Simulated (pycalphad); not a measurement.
CALPHAD calculation (pycalphad, COST 507 light-alloy database (1999)), 1 atm. The database dates from 1999; later assessments differ in places, in temperatures and in the compounds included.

## Sn-87.6Zn (at.%): equilibrium cooling sequence

```tsv
T (°C)	phases above	phases below
380.7	LIQUID	HCP_ZN + LIQUID
198.5	HCP_ZN + LIQUID	BCT_A5 + HCP_ZN
```

Changes were sought between steps of 20 K, so a narrower field can be missed.

HCP_ZN is hcp (Zn); BCT_A5 is bct (Sn).
